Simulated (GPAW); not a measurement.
**Screening of a field by 2H-TaOSe monolayer**

Aim: the dipole that a field along the normal induces in 2H-TaOSe monolayer.

Method: GPAW, PAW setups; layer in a repeated cell with vacuum, relaxation of atoms and in-plane cell, in the first sound run; inputs show where later runs differ, in GPAW 26.7.0.

### Step 1. The structure

The cell holds 3 atoms: 1 Se, 1 Ta and 1 O. Its edges and angles: a = 3.247 Å, b = 3.247 Å, c = 19.182 Å, α = 90.0°, β = 90.0°, γ = 120.0°. Vacuum lies along c.

Structure file:

```cif
data_structure
_symmetry_space_group_name_H-M 'P 1'
_symmetry_Int_Tables_number 1
_cell_length_a 3.2471
_cell_length_b 3.2471
_cell_length_c 19.1823
_cell_angle_alpha 90.000
_cell_angle_beta 90.000
_cell_angle_gamma 120.000
_cell_volume 175.15
loop_
_atom_site_label
_atom_site_type_symbol
_atom_site_fract_x
_atom_site_fract_y
_atom_site_fract_z
_atom_site_occupancy
Se1 Se 0.33333 0.66667 0.41705 1
Ta2 Ta 0.00000 0.00000 0.52194 1
O3 O 0.33333 0.66667 0.58295 1
```

### Step 2. Relaxing the atoms

The atoms are relaxed first, since the surface dipole, and with it the work function, follows the positions of the outer layers.

File run.py:

```python
import json
import numpy as np
from ase import Atoms
from ase.filters import FrechetCellFilter
from ase.optimize import BFGS
from gpaw import GPAW, PW

slab = Atoms(
    ['Se', 'Ta', 'O'],
    positions=[
        [-0.00000, 1.87469, 8.00000],
        [0.00000, 0.00000, 10.01197],
        [-0.00000, 1.87469, 11.18229]],
    cell=[[3.24706, 0.0, 0.0], [-1.62353, 2.81204, 0.0], [0.0, 0.0, 19.1823]],
    pbc=[True, True, True])

slab.calc = GPAW(mode=PW(600), xc='PBE', kpts={'size': (12, 12, 1), 'gamma': True},
                 occupations={'name': 'fermi-dirac', 'width': 0.05}, nbands='160%',
                 convergence={'density': 1e-05}, maxiter=200,
                 symmetry={'tolerance': 1e-3}, txt='slab.txt')
result = {}
# The in-plane cell is free; stress needs a cell that repeats along all three vectors
path = []
opt = BFGS(FrechetCellFilter(slab, mask=[1, 1, 0, 0, 0, 1]), maxstep=0.2)
opt.attach(lambda: path.append((slab.get_potential_energy(), slab.positions.tolist(), slab.get_forces().tolist())))
result['relaxed'] = bool(opt.run(fmax=0.02, steps=45))
result['path'] = path
result['cell'] = slab.cell.tolist()
print('in-plane lattice', slab.cell.cellpar().round(4)[[0, 1, 5]])
energy = slab.get_potential_energy()
fermi = slab.calc.get_fermi_level()
v = slab.calc.get_electrostatic_potential().mean((0, 1)) - fermi
n = slab.calc.get_pseudo_density().mean((0, 1))
L = slab.cell[2, 2]
z = np.arange(len(v)) * L / len(v)
low, high = slab.positions[:, 2].min(), slab.positions[:, 2].max()
below, above = np.interp([low - 5.8, high + 5.8], z, v)
slopes = [np.interp(x, z, np.gradient(v, z)) for x in (low - 5.8, high + 5.8)]
eps = np.array([[slab.calc.get_eigenvalues(k, s) for k in range(len(slab.calc.get_ibz_k_points()))]
                for s in range(slab.calc.get_number_of_spins())]) - fermi
top, bottom = eps[eps < 0].max(), eps[eps > 0].min()
dipole = slab.get_dipole_moment()[2]
print(f'energy {energy:.4f} eV, Fermi level {fermi:.4f} eV, dipole {dipole:.5f} e A')
print(f'potential 5.8 A off the faces, from the Fermi level: lower {below:.4f} eV, upper {above:.4f} eV')
print(f'slope of the potential there: lower {slopes[0]:.5f}, upper {slopes[1]:.5f} eV/A')
print(f'nearest levels on the mesh: {top:.4f} and {bottom:.4f} eV')
print('magnetic moment', round(slab.get_magnetic_moment(), 3))
result.update(energy=energy, fermi=fermi, dipole=dipole, below=below, above=above, slopes=slopes, edges=[top, bottom],
              z=z.tolist(), v=v.tolist(), n=n.tolist(), positions=slab.positions.tolist(),
              forces=slab.get_forces(apply_constraint=False).tolist(), moments=slab.get_magnetic_moments().tolist())
json.dump(result, open('result.json', 'w'))
```

On the command line:

```
$ OMP_NUM_THREADS=1 OPENBLAS_NUM_THREADS=1 python run.py
```

The log of the run:

```text
Step          Energy          fmax
BFGS:    0      -22.325688        2.698197
BFGS:    1      -22.537044        2.276203
BFGS:    2      -22.772344        1.010026
BFGS:    3      -22.836372        0.348418
BFGS:    4      -22.840424        0.213957
BFGS:    5      -22.845686        0.200531
BFGS:    6      -22.851744        0.107420
BFGS:    7      -22.854764        0.047604
BFGS:    8      -22.855456        0.009884
in-plane lattice [  3.1997   3.1997 120.    ]
energy -22.8370 eV, Fermi level -1.4088 eV, dipole -0.02776 e A
potential 5.8 A off the faces, from the Fermi level: lower 5.2576 eV, upper 5.3974 eV
slope of the potential there: lower -0.02975, upper -0.02929 eV/A
nearest levels on the mesh: -0.0098 and 0.0028 eV
magnetic moment 0.0
```

Run time: 4.9 min. Hardware: 1 thread of Arm Neoverse V2, shared host; peak memory 0.39 GiB.

This step gave:

- dipole along the normal: -0.02776 e·Å
- levels nearest the Fermi level on the mesh: -0.009841, 0.002841 eV from the Fermi level

Electrostatic potential energy of an electron (without an applied field's), less the Fermi level, planar mean against z:

z (Å), electrostatic potential energy of an electron (without an applied field's), less the Fermi level, planar mean (eV) and a bar from the least value:
```
        0        5.3 ##############################
        1        5.3 ##############################
        2        5.3 ##############################
        3        5.2 ##############################
        4        5.2 ##############################
        5        5.2 ##############################
        6        5.1 ##############################
        7        3.5 ############################
        8      -18.5 #####
        9       -4.5 ####################
       10      -23.0 
       11      -11.8 ############
       12        4.8 #############################
       13        5.5 ##############################
       14        5.5 ##############################
       15        5.5 ##############################
       16        5.4 ##############################
       17        5.4 ##############################
       18        5.4 ##############################
       19        5.3 ##############################
```

Pseudo valence density, planar mean against z:

| z (Å) | pseudo valence density, planar mean (e/Å³) |
| --- | --- |
| 0.00 | 0 |
| 0.51 | 0 |
| 1.03 | 0 |
| 1.54 | 0 |
| 2.06 | 0 |
| 2.57 | 0 |
| 3.08 | 0 |
| 3.60 | 2.7e-6 |
| 4.11 | 1.1e-5 |
| 4.62 | 5.7e-5 |
| 5.14 | 2.7e-4 |
| 5.65 | 0.00134 |
| 6.17 | 0.00656 |
| 6.68 | 0.0322 |
| 7.19 | 0.143 |
| 7.71 | 0.396 |
| 8.22 | 0.233 |
| 8.73 | 0.471 |
| 9.25 | 0.430 |
| 9.76 | 1.07 |
| 10.28 | 1.07 |
| 10.79 | 0.849 |
| 11.30 | 0.615 |
| 11.82 | 0.110 |
| 12.33 | 0.0161 |
| 12.85 | 0.00257 |
| 13.36 | 4.3e-4 |
| 13.87 | 7.6e-5 |
| 14.39 | 1.3e-5 |
| 14.90 | 3.0e-6 |
| 15.41 | 0 |
| 15.93 | 0 |
| 16.44 | 0 |
| 16.96 | 0 |
| 17.47 | 0 |
| 17.98 | 0 |
| 18.50 | 0 |
| 19.01 | 0 |

The relaxation lowered the energy of the cell by 0.533 eV (energies extrapolated to zero smearing; the optimiser's log prints free energies). The largest force left on a free atom is 0.0099 eV/Å.

### Step 3. The slab's potential

With the geometry fixed, the planar mean of the potential gives the vacuum level on each side.

This step: GPAW, PAW setups; slab in vacuum (GPAW 26.7.0).

The cell differs from the one that the last finished run ended in (c 19.182 → 18.845 Å).

Edit run.py of step 2 so:

```diff
@@ -3,4 +3,2 @@
 from ase import Atoms
-from ase.filters import FrechetCellFilter
-from ase.optimize import BFGS
 from gpaw import GPAW, PW
@@ -10,21 +8,14 @@
     positions=[
-        [-0.00000, 1.87469, 8.00000],
-        [0.00000, 0.00000, 10.01197],
-        [-0.00000, 1.87469, 11.18229]],
-    cell=[[3.24706, 0.0, 0.0], [-1.62353, 2.81204, 0.0], [0.0, 0.0, 19.1823]],
-    pbc=[True, True, True])
+        [0.00000, 1.84736, 8.00000],
+        [-0.00000, -0.00000, 9.81421],
+        [0.00000, 1.84736, 10.84518]],
+    cell=[[3.19973, 0.0, 0.0], [-1.59987, 2.77105, 0.0], [0.0, 0.0, 18.8452]],
+    pbc=[True, True, False])
 
-slab.calc = GPAW(mode=PW(600), xc='PBE', kpts={'size': (12, 12, 1), 'gamma': True},
+slab.calc = GPAW(mode=PW(500), xc='PBE', kpts={'size': (12, 12, 1), 'gamma': True},
                  occupations={'name': 'fermi-dirac', 'width': 0.05}, nbands='160%',
                  convergence={'density': 1e-05}, maxiter=200,
+                 poissonsolver={'dipolelayer': 'xy'},
                  symmetry={'tolerance': 1e-3}, txt='slab.txt')
 result = {}
-# The in-plane cell is free; stress needs a cell that repeats along all three vectors
-path = []
-opt = BFGS(FrechetCellFilter(slab, mask=[1, 1, 0, 0, 0, 1]), maxstep=0.2)
-opt.attach(lambda: path.append((slab.get_potential_energy(), slab.positions.tolist(), slab.get_forces().tolist())))
-result['relaxed'] = bool(opt.run(fmax=0.02, steps=45))
-result['path'] = path
-result['cell'] = slab.cell.tolist()
-print('in-plane lattice', slab.cell.cellpar().round(4)[[0, 1, 5]])
 energy = slab.get_potential_energy()
```

The log of the run:

```text
energy -22.4908 eV, Fermi level -1.3418 eV, dipole -0.02094 e A
potential 5.8 A off the faces, from the Fermi level: lower 5.1202 eV, upper 5.5469 eV
slope of the potential there: lower -0.00004, upper 0.00006 eV/A
nearest levels on the mesh: -0.0101 and 0.0021 eV
magnetic moment 0.0
```

Run time: 39 s. Hardware: 1 thread; peak memory 0.21 GiB.

Numbers from this step:

```yaml
dipole_along_the_normal: -0.02094 e·Å
levels_nearest_the_fermi_level_on_the_mesh: -0.01008, 0.002064 eV from the Fermi level
upper_work_function: 5.547 eV
lower_work_function: 5.120 eV
```

Electrostatic potential energy of an electron (without an applied field's), less the Fermi level, planar mean against z:

z (Å), electrostatic potential energy of an electron (without an applied field's), less the Fermi level, planar mean (eV) and a bar from the least value:
```
      0.0        5.3 ##############################
      0.5        5.1 ##############################
      1.0        5.1 ##############################
      1.5        5.1 ##############################
      2.0        5.1 ##############################
      2.5        5.1 ##############################
      3.0        5.1 ##############################
      3.5        5.1 ##############################
      4.0        5.1 ##############################
      4.5        5.1 ##############################
      5.0        5.1 ##############################
      5.5        5.1 #############################
      6.0        5.0 #############################
      6.5        4.5 #############################
      7.0        2.3 ##########################
      7.5       -6.8 ################
      8.0      -21.8 
      8.5       -8.5 ###############
      9.0       -5.7 ##################
      9.5      -17.9 ####
     10.0      -21.3 #
     10.5      -11.5 ###########
     11.0       -7.9 ###############
     11.5        3.1 ###########################
     12.0        5.1 ##############################
     12.5        5.5 ##############################
     13.0        5.5 ##############################
     13.5        5.5 ##############################
     14.0        5.5 ##############################
     14.5        5.5 ##############################
     15.0        5.5 ##############################
     15.5        5.5 ##############################
     16.0        5.5 ##############################
     16.5        5.5 ##############################
     17.0        5.5 ##############################
     17.5        5.5 ##############################
     18.0        5.5 ##############################
     18.5        5.5 ##############################
```

The pseudo valence density, planar mean oscillates, so the rows of the table below give means over windows of 0.5 Å about each position, cut where the curve ends. Its maxima inside the range that stand out by 2 % of the span (Å: e/Å³): 7.69: 0.391, 8.46: 0.485, 9.81: 1.33, 10.77: 0.898. Its minima: 8.08: 0.252, 8.85: 0.407, 10.38: 0.796.

The pseudo valence density, planar mean by z; means over each step:

| z (Å) | pseudo valence density, planar mean (e/Å³) |
| --- | --- |
| 4.5 | 8.0e-5 |
| 5.0 | 3.7e-4 |
| 5.5 | 0.00167 |
| 6.0 | 0.00819 |
| 6.5 | 0.0365 |
| 7.0 | 0.151 |
| 7.5 | 0.343 |
| 8.0 | 0.302 |
| 8.5 | 0.449 |
| 9.0 | 0.448 |
| 9.5 | 0.923 |
| 10.0 | 1.14 |
| 10.5 | 0.847 |
| 11.0 | 0.717 |
| 11.5 | 0.228 |
| 12.0 | 0.0346 |
| 12.5 | 0.00577 |
| 13.0 | 9.8e-4 |
| 13.5 | 1.7e-4 |
| 14.0 | 3.3e-5 |

The potential is flat to 5.6e-5 eV/Å where it is read, so the vacuum is wide enough.

### Step 4. In a field

A uniform field along the normal polarises the slab; the atoms stay fixed, so this is the electronic response alone.

Edit run.py of step 3 so:

```diff
@@ -4,2 +4,3 @@
 from gpaw import GPAW, PW
+from gpaw.external import ConstantElectricField
 
@@ -18,2 +19,3 @@
                  poissonsolver={'dipolelayer': 'xy'},
+                 external=ConstantElectricField(-0.2, [0, 0, 1]),
                  symmetry={'tolerance': 1e-3}, txt='slab.txt')
```

The log of the run:

```text
energy -22.4994 eV, Fermi level -1.3043 eV, dipole -0.06501 e A
potential 5.8 A off the faces, from the Fermi level: lower 4.6185 eV, upper 5.9454 eV
slope of the potential there: lower -0.00004, upper 0.00006 eV/A
nearest levels on the mesh: -0.0097 and 0.0071 eV
magnetic moment 0.0
```

It took 2.5 min on 1 thread; peak memory 0.39 GiB.

This step gave:

```
dipole along the normal                                         : -0.06501 e·Å
levels nearest the Fermi level on the mesh                      : -0.009742, 0.007133 eV from the Fermi level
potential below the slab, the applied field's own ramp left out : 4.619 eV from the Fermi level
potential above the slab, the applied field's own ramp left out : 5.945 eV from the Fermi level
```

The electrostatic potential energy of an electron (without an applied field's), less the Fermi level, planar mean by z:

z (Å), electrostatic potential energy of an electron (without an applied field's), less the Fermi level, planar mean (eV) and a bar from the least value:
```
      0.0        5.3 #############################
      0.5        4.6 #############################
      1.0        4.6 #############################
      1.5        4.6 #############################
      2.0        4.6 #############################
      2.5        4.6 #############################
      3.0        4.6 #############################
      3.5        4.6 #############################
      4.0        4.6 #############################
      4.5        4.6 #############################
      5.0        4.6 #############################
      5.5        4.6 #############################
      6.0        4.5 ############################
      6.5        4.0 ############################
      7.0        1.8 ##########################
      7.5       -7.2 ################
      8.0      -22.1 
      8.5       -8.7 ##############
      9.0       -5.7 #################
      9.5      -17.9 ####
     10.0      -21.1 #
     10.5      -11.3 ############
     11.0       -7.6 ###############
     11.5        3.4 ###########################
     12.0        5.5 ##############################
     12.5        5.9 ##############################
     13.0        5.9 ##############################
     13.5        5.9 ##############################
     14.0        5.9 ##############################
     14.5        5.9 ##############################
     15.0        5.9 ##############################
     15.5        5.9 ##############################
     16.0        5.9 ##############################
     16.5        5.9 ##############################
     17.0        5.9 ##############################
     17.5        5.9 ##############################
     18.0        5.9 ##############################
     18.5        5.9 ##############################
```

Force by atom:

| atom | x (eV/Å) | y (eV/Å) | z (eV/Å) | size |
| --- | --- | --- | --- | --- |
| Se1 | 0.0000 | 0.0000 | -0.0060 | 0.0060 |
| Ta2 | 0.0000 | 0.0000 | -0.0715 | 0.0715 |
| O3 | 0.0000 | -0.0001 | 0.0424 | 0.0424 |

The dipole is now -0.0650 e Å, against -0.021 in the run without a field.

### Step 5. Field on

Edit run.py of step 4 so:

```diff
@@ -19,3 +19,3 @@
                  poissonsolver={'dipolelayer': 'xy'},
-                 external=ConstantElectricField(-0.2, [0, 0, 1]),
+                 external=ConstantElectricField(-0.1, [0, 0, 1]),
                  symmetry={'tolerance': 1e-3}, txt='slab.txt')
```

The log of the run:

```text
energy -22.4940 eV, Fermi level -1.3227 eV, dipole -0.04297 e A
potential 5.8 A off the faces, from the Fermi level: lower 4.8688 eV, upper 5.7458 eV
slope of the potential there: lower -0.00004, upper 0.00006 eV/A
nearest levels on the mesh: -0.0099 and 0.0046 eV
magnetic moment 0.0
```

Elapsed: 2.4 min, on 1 thread; peak memory 0.39 GiB.

This step gave:

```
dipole along the normal                                         : -0.04297 e·Å
levels nearest the Fermi level on the mesh                      : -0.009905, 0.004604 eV from the Fermi level
potential below the slab, the applied field's own ramp left out : 4.869 eV from the Fermi level
potential above the slab, the applied field's own ramp left out : 5.746 eV from the Fermi level
```

Electrostatic potential energy of an electron (without an applied field's), less the Fermi level, planar mean against z:

| z (Å) | electrostatic potential energy of an electron (without an applied field's), less the Fermi level, planar mean (eV) |
| --- | --- |
| 0.0 | 5.31 |
| 0.5 | 4.87 |
| 1.0 | 4.87 |
| 1.5 | 4.87 |
| 2.0 | 4.87 |
| 2.5 | 4.87 |
| 3.0 | 4.87 |
| 3.5 | 4.87 |
| 4.0 | 4.87 |
| 4.5 | 4.87 |
| 5.0 | 4.86 |
| 5.5 | 4.84 |
| 6.0 | 4.74 |
| 6.5 | 4.26 |
| 7.0 | 2.06 |
| 7.5 | -6.99 |
| 8.0 | -21.9 |
| 8.5 | -8.61 |
| 9.0 | -5.71 |
| 9.5 | -17.9 |
| 10.0 | -21.2 |
| 10.5 | -11.4 |
| 11.0 | -7.79 |
| 11.5 | 3.25 |
| 12.0 | 5.34 |
| 12.5 | 5.67 |
| 13.0 | 5.73 |
| 13.5 | 5.74 |
| 14.0 | 5.74 |
| 14.5 | 5.74 |
| 15.0 | 5.75 |
| 15.5 | 5.75 |
| 16.0 | 5.75 |
| 16.5 | 5.75 |
| 17.0 | 5.75 |
| 17.5 | 5.75 |
| 18.0 | 5.75 |
| 18.5 | 5.69 |

The dipole is now -0.0430 e Å, against -0.021 in the run without a field.

### Step 6. Field on

Edit run.py of step 5 so:

```diff
@@ -19,3 +19,3 @@
                  poissonsolver={'dipolelayer': 'xy'},
-                 external=ConstantElectricField(-0.1, [0, 0, 1]),
+                 external=ConstantElectricField(-0.05, [0, 0, 1]),
                  symmetry={'tolerance': 1e-3}, txt='slab.txt')
```

The log of the run:

```text
energy -22.4921 eV, Fermi level -1.3322 eV, dipole -0.03194 e A
potential 5.8 A off the faces, from the Fermi level: lower 4.9944 eV, upper 5.6463 eV
slope of the potential there: lower -0.00004, upper 0.00006 eV/A
nearest levels on the mesh: -0.0100 and 0.0033 eV
magnetic moment 0.0
```

Run time: 2.5 min. Hardware: 1 thread; peak memory 0.39 GiB.

### Step 7. Field on

Edit run.py of step 6 so:

```diff
@@ -19,3 +19,3 @@
                  poissonsolver={'dipolelayer': 'xy'},
-                 external=ConstantElectricField(-0.05, [0, 0, 1]),
+                 external=ConstantElectricField(0.05, [0, 0, 1]),
                  symmetry={'tolerance': 1e-3}, txt='slab.txt')
```

The log of the run:

```text
energy -22.4900 eV, Fermi level -1.3516 eV, dipole -0.00987 e A
potential 5.8 A off the faces, from the Fermi level: lower 5.2463 eV, upper 5.4478 eV
slope of the potential there: lower -0.00004, upper 0.00006 eV/A
nearest levels on the mesh: -0.0102 and 0.0008 eV
magnetic moment 0.0
```

Wall time 2.5 min (1 thread); peak memory 0.39 GiB.

### Step 8. In a field

Edit run.py of step 7 so:

```diff
@@ -19,3 +19,3 @@
                  poissonsolver={'dipolelayer': 'xy'},
-                 external=ConstantElectricField(0.05, [0, 0, 1]),
+                 external=ConstantElectricField(0.1, [0, 0, 1]),
                  symmetry={'tolerance': 1e-3}, txt='slab.txt')
```

The log of the run:

```text
energy -22.4898 eV, Fermi level -1.3615 eV, dipole 0.00117 e A
potential 5.8 A off the faces, from the Fermi level: lower 5.3727 eV, upper 5.3488 eV
slope of the potential there: lower -0.00005, upper 0.00006 eV/A
nearest levels on the mesh: -0.0005 and 0.0073 eV
magnetic moment 0.0
```

It took 2.6 min on 1 thread; peak memory 0.39 GiB.

The dipole is now 0.00117 e Å, against -0.021 in the run without a field.

(Part 1 of 2 ends here.)

[Logs are printed without paths, hosts, clocks, repeated set-up lines and the standing remarks that a program may print on its own settings, such as how far it seeks lower states.]

[Hosts, paths, dates, database ids (printed as entryN), source tags and the programs' standing remarks are cut or masked in the printed files.]
